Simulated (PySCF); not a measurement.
Gas-phase reaction: AlH3 + CH2CHF ⇌ AlCH3 + CH3F

Energies from PySCF (xtb for GFN2), thermal terms from the rigid-rotor harmonic-oscillator model, ideal gas at 1 bar. † marks an energy on the PBE0/def2-TZVP geometry and frequencies; other levels use their own. CCSD(T) freezes the core. 6-31G* has spherical d functions here. All species are closed-shell singlets. AlH3, AlCH3: computed as isolated molecules; such fragments, hydroxides, amides, oligomers or adducts are transient or little studied in the gas. CCSD(T) isn't extrapolated to the basis-set limit; its ΔH°(298 K) is -35.2 kJ in def2-SVP and -43.6 kJ in def2-TZVPP. The harmonic model lacks anharmonicity and excited electronic states, which grow with temperature; levels with a mode under 35 cm⁻¹ are left out.

| level | ΔE electronic, kJ | ΔH°(298 K), kJ | ΔS°(298 K), J/K | ΔG°(1200 K), kJ |
|---|---|---|---|---|
| CCSD(T)/def2-SVP† | -62 | -35 | 3 | -32 |
| CCSD(T)/def2-TZVPP† | -70 | -44 | 3 | -40 |
| GFN2-xTB | 140 | 167 | 5 | 169 |
| HF/6-31G* | -59 | -30 | 2 | -26 |
| PBE/def2-SVP | -55 | -30 | 3 | -27 |
| PBE/def2-TZVP† | -69 | -42 | 3 | -39 |
| PBE0/def2-QZVP† | -75 | -48 | 3 | -45 |
| PBE0/def2-SVP† | -65 | -38 | 3 | -35 |
| PBE0/def2-TZVP | -73 | -47 | 3 | -43 |
| ωB97M-V/def2-TZVP† | -69 | -42 | 3 | -39 |
ΔH° is lowest at PBE0/def2-QZVP† and highest at GFN2-xTB. No reference value is set beside these.
